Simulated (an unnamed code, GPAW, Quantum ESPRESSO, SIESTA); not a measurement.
NaLiMg6 (P1, 8 atoms in the cell) computed with different codes at matched settings

Self-consistent single point.

```
NaLiMg6
1.0
    5.24144     0.00000     0.00000
    0.00000     3.22309     5.57606
    0.00000    -3.22309     5.57606
Na Li Mg
1 1 6
Direct
  0.49218   0.65810   0.68237
  0.00460   0.82823   0.82552
  0.01793   0.33020   0.84235
  0.99477   0.83938   0.31397
  0.01308   0.32905   0.36545
  0.47945   0.16599   0.67208
  0.49690   0.68893   0.14172
  0.50109   0.16012   0.15653
```

Shared settings, as the unnamed code writes them: kpoints.mp_grid.grid = 3 3 3; scf.occupations.method = fermi_dirac; scf.occupations.width = 0.136 eV. Potentials and cutoffs stand in the table.

```csv
code,model,pressure (GPa),largest force (eV/Å),cutoff
GPAW,"LDA (Perdew-Wang 92), GPAW PAW datasets LDA (gpaw-data 1.0.1)",-1.10,0.520,800 eV
SIESTA,"LDA PW92, numerical atomic orbitals DZP, PseudoDojo LDA standard norm-conserving potentials (rewritten from UPF to PSML)",-0.76,0.829,grid 350 Ry
unnamed code,"LDA (PW92), PAW files made with PBE",-1.13,0.520,420 eV
Quantum ESPRESSO,"LDA (PZ), GBRV 1.5 ultrasoft (LDA) pseudopotentials",-1.12,0.520,40 Ry
```

Size of the force on each atom (eV/Å): Sizes of forces hide their directions.

```csv
code,Na1,Li2,Mg3,Mg4,Mg5,Mg6,Mg7,Mg8
GPAW,0.370,0.175,0.364,0.198,0.520,0.409,0.304,0.357
SIESTA,0.458,0.215,0.570,0.311,0.829,0.663,0.508,0.612
unnamed code,0.369,0.175,0.364,0.199,0.520,0.409,0.302,0.357
Quantum ESPRESSO,0.370,0.175,0.365,0.199,0.520,0.410,0.303,0.358
```

The spread over the programs that give each value: pressure within 0.37 GPa; largest force within 0.309 eV/Å.

SIESTA uses small atom-centred bases, whose incompleteness enters pressures, forces and empty levels differently from a plane-wave cutoff. The unnamed code's pressure is given at a fixed set of plane waves, as the other plane-wave codes print theirs. The same LDA comes in different parametrisations, which differ slightly. In the force vectors, SIESTA (by 0.310) lies more than 0.08 eV/Å from the median of the plane-wave programs.

The shared mesh is coarse (it stands for a supercell whose shortest vector is 16 Å), so the values are not converged in it.

The starting cell comes from a database of computed structures (which also holds hypothetical and non-ambient phases and stackings), without a prior relaxation at this level. Its atoms were displaced at random from the sites of space group no. 38.

Left out of this page: CP2K (unsound by tests on forces, stress, charge or solver warnings).

Keys are those of the unnamed code.
